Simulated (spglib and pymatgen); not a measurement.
An unreduced description of a crystal follows.

```
CELL_PARAMETERS angstrom
      6.38785     0.00000     3.32937
      3.19392    -5.53204     0.00000
      3.19392     5.53204     0.00000
ATOMIC_POSITIONS crystal
  As 0.32212 0.95390 0.76809
  As 0.82212 0.12057 0.60142
  As 0.32212 0.28724 0.43476
  Fe 0.32212 0.88116 0.36201
  Fe 0.32212 0.35998 0.10142
  Fe 0.32212 0.62057 0.84083
  Mn 0.82212 0.12057 0.99975
  Mn 0.82212 0.51890 0.60142
  Mn 0.82212 0.72224 0.20309
```

### Question
Find the space group, the conventional cell and the occupied Wyckoff positions.

### Answer
Hexagonal, point group -6m2, Pearson symbol hP9; the primitive cell holds 9 atoms. Sites, in one of the equivalent choices of origin:

Space group P-62m (No. 189); a = b = 6.388 Å, c = 3.329 Å, α = β = 90.00°, γ = 120.00°

```json
[
 {"atom": "Mn", "site": "3g", "symmetry": "m2m", "x": "0.3983", "y": "0.3983", "z": "0.5000"},
 {"atom": "Fe", "site": "3f", "symmetry": "m2m", "x": "0.0000", "y": "0.2606", "z": "0.0000"},
 {"atom": "As", "site": "2c", "symmetry": "-6..", "x": "0.3333", "y": "0.6667", "z": "0.0000"},
 {"atom": "As", "site": "1b", "symmetry": "-62m", "x": "0.0000", "y": "0.0000", "z": "0.5000"}
]
```

Coordinates from mp-4238 of the Materials Project (computed, not measured). Worked out with spglib and pymatgen to 0.01 Å.
